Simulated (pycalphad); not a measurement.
Computed with pycalphad from the COST 507 light-alloy database (1999), at 1 atm. The data set is of 1999 and partly superseded. Diffusion is slow at the low end, where real alloys seldom reach equilibrium.

Molar enthalpy of Cu-7.3Al (at.%) in equilibrium (SER reference):

```
T (K)  H (kJ/mol)  phases
-----  ----------  ------
1500        40.52  liquid
1450        38.92  liquid
1400        37.33  liquid
1375        36.53  liquid
1350        23.45     fcc
1325        22.71     fcc
1300        21.96     fcc
1250        20.47     fcc
1200        18.99     fcc
1150        17.52     fcc
1100        16.06     fcc
1050        14.61     fcc
1000        13.16     fcc
950         11.72     fcc
900         10.29     fcc
850          8.87     fcc
800          7.47     fcc
750          6.08     fcc
700          4.70     fcc
650          3.34     fcc
600          1.99     fcc
550          0.66     fcc
500         -0.66     fcc
```

Cooling from 1375 K to 1350 K, across the freezing range, releases 13.1 kJ/mol, or 215 J/g. The slope is 32 J/(mol K) in the liquid and 30 J/(mol K) just below the solidus, where it includes any heat of precipitation. Liquidus 1354 K, solidus 1353 K. Changes were sought between steps of 25 K, so a narrower field can be missed.
